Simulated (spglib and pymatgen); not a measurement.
LaSi4Ni9: a form to analyse

Consider the following.

```
CELL_PARAMETERS angstrom
     -3.92278     3.92278     5.71831
      3.92278    -3.92278     5.71831
      3.92278     3.92278    -5.71831
ATOMIC_POSITIONS crystal
  La 0.75000 0.75000 0.00000
  La 0.25000 0.25000 0.00000
  Si 0.44701 0.94701 0.15944
  Si 0.55299 0.05299 0.84056
  Si 0.94701 0.78757 0.50000
  Si 0.05299 0.21243 0.50000
  Si 0.78757 0.28757 0.84056
  Si 0.21243 0.71243 0.15944
  Si 0.28757 0.44701 0.50000
  Si 0.71243 0.55299 0.50000
  Ni 0.56880 0.70425 0.27305
  Ni 0.43120 0.29575 0.72695
  Ni 0.70425 0.43120 0.13545
  Ni 0.29575 0.56880 0.86455
  Ni 0.93120 0.20425 0.13545
  Ni 0.06880 0.79575 0.86455
  Ni 0.79575 0.93120 0.72695
  Ni 0.20425 0.06880 0.27305
  Ni 0.31574 0.81574 0.76184
  Ni 0.68426 0.18426 0.23816
  Ni 0.81574 0.05390 0.50000
  Ni 0.18426 0.94610 0.50000
  Ni 0.05390 0.55390 0.23816
  Ni 0.94610 0.44610 0.76184
  Ni 0.55390 0.31574 0.50000
  Ni 0.44610 0.68426 0.50000
  Ni 0.50000 0.00000 0.50000
  Ni 0.00000 0.50000 0.50000
```

Question: What is the symmetry of this crystal? Give space group, standard cell and sites.

Answer: Tetragonal, point group 4/mmm, Pearson symbol tI56; the primitive cell holds 28 atoms. Sites, in one of the equivalent choices of origin:

Space group I4/mcm (No. 140); a = 7.8456 Å, b = 7.8456 Å, c = 11.4366 Å, α = 90.00°, β = 90.00°, γ = 90.00°

```tsv
atom	site	symmetry	x	y	z
La	4a	422	0.0000	0.0000	0.2500
Si	16l	..m	0.3297	0.1703	0.1173
Ni	16k	m..	0.0688	0.2043	0.0000
Ni	16l	..m	0.1309	0.3691	0.1848
Ni	4d	m.mm	0.0000	0.5000	0.0000
```

The structure is the DFT-relaxed one (GGA, GGA+U or r2SCAN) of Materials Project entry mp-11726. Analysis: spglib and pymatgen, 0.01 Å.
